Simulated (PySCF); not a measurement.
Gas-phase reaction: 2 BH3 + BF ⇌ BH2F + 2 BH2

Energies from PySCF, thermal terms from the rigid-rotor harmonic-oscillator model, ideal gas at 1 bar. S°(298 K) at PBE0/def2-TZVP differs from the NASA 1993 table for BH2 (+14 J/mol/K); whether the harmonic model or the table's entry is off was not settled. † marks an energy on the PBE0/def2-TZVP geometry and frequencies; other levels use their own. CCSD(T) freezes the core. Open shells (unrestricted): BH2 (multiplicity 2); the rest are closed-shell singlets. BH2F: computed as isolated molecules; such fragments, hydroxides, amides, oligomers or adducts are transient or little studied in the gas. CCSD(T) isn't extrapolated to the basis-set limit; its ΔH°(298 K) is 230.9 kJ in def2-SVP and 241.7 kJ in def2-TZVPP. The harmonic model lacks anharmonicity and excited electronic states, which grow with temperature; levels with a mode under 35 cm⁻¹ are left out.

| level | ΔE electronic, kJ | ΔH°(298 K), kJ | ΔS°(298 K), J/K | ΔG°(600 K), kJ |
|---|---|---|---|---|
| BLYP/def2-TZVP† | 234 | 224 | 34 | 203 |
| CCSD(T)/def2-SVP† | 241 | 231 | 34 | 210 |
| M06-2X/def2-TZVP† | 237 | 227 | 34 | 206 |
| PBE/def2-SVP | 212 | 203 | 34 | 182 |
| PBE0/def2-QZVP† | 217 | 207 | 34 | 186 |
| PBE0/def2-SVP† | 206 | 196 | 34 | 176 |
| PBE0/def2-TZVP | 216 | 206 | 34 | 186 |
| ωB97M-V/def2-TZVP† | 264 | 254 | 34 | 234 |
ΔH° is lowest at PBE0/def2-SVP† and highest at ωB97M-V/def2-TZVP†. No reference value is set beside these.
